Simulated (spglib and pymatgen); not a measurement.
**Ca(NiAs)2 in I4/mmm**

```cif
data_As4Ca2Ni4
_chemical_formula_sum 'Ca2 Ni4 As4'
_space_group_name_H-M_alt 'I4/mmm'
_space_group_IT_number 139
_space_group_name_Hall '-I 4 2'
_cell_length_a 4.05689
_cell_length_b 4.05689
_cell_length_c 9.94624
_cell_angle_alpha 90.000
_cell_angle_beta 90.000
_cell_angle_gamma 90.000
loop_
_atom_site_label
_atom_site_type_symbol
_atom_site_symmetry_multiplicity
_atom_site_Wyckoff_symbol
_atom_site_fract_x
_atom_site_fract_y
_atom_site_fract_z
_atom_site_occupancy
Ca1 Ca 2 a 0.00000 0.00000 0.00000 1
Ni1 Ni 4 d 0.00000 0.50000 0.25000 1
As1 As 4 e 0.00000 0.00000 0.36780 1
```

Task: How many optical modes are there at Γ, of which symmetry, and which show in IR and Raman spectra?

Result: Point group 4/mmm, 5 atoms in the primitive cell, 15 modes. Γ = A1g + B1g + 2Eg + 3A2u + 3Eu. Acoustic: A2u + Eu. IR active: 2A2u + 2Eu. Raman active: A1g + B1g + 2Eg. Silent: none. (Labels as in phonopy's character tables, standard setting.)

Coordinates from mp-4744 of the Materials Project (computed, not measured). (spglib and pymatgen; tolerance 0.01 Å.)
